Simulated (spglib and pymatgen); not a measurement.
Simulated powder pattern, Cu Kα, λ = 1.54184 Å (kinematic, ideal powder, no thermal factors, no anomalous dispersion; the 14 strongest lines at most, above 1 %, up to 2θ = 90°):

```tsv
2θ (°)	I/Imax (%)
25.26	24
36.02	100
44.50	7.2
51.86	17
58.53	9.5
64.76	33
76.39	9.9
81.97	4.6
87.47	14
```

To which candidate does the pattern belong?
(A) ScCd7, Cmcm (No. 63), a = 7.3252 Å, b = 10.0985 Å, c = 9.3175 Å, α = β = γ = 90.00°
(B) CdO, Fm-3m (No. 225), a = b = c = 4.7220 Å, α = β = γ = 90.00°
(C) ScCd, Pm-3m (No. 221), a = b = c = 3.5263 Å, α = β = γ = 90.00°
(D) CdSe, F-43m (No. 216), a = b = c = 6.1405 Å, α = β = γ = 90.00°

C, ScCd, Pm-3m (No. 221), a = b = c = 3.5263 Å, α = β = γ = 90.00°

Other candidates: CdO, DFT-relaxed, Materials Project mp-1132; ScCd7, DFT-relaxed, Materials Project mp-31502; CdSe, DFT-relaxed, Materials Project mp-2691.

The structure is the DFT-relaxed one (GGA, GGA+U or r2SCAN) of Materials Project entry mp-1211. (spglib and pymatgen; tolerance 0.01 Å.)
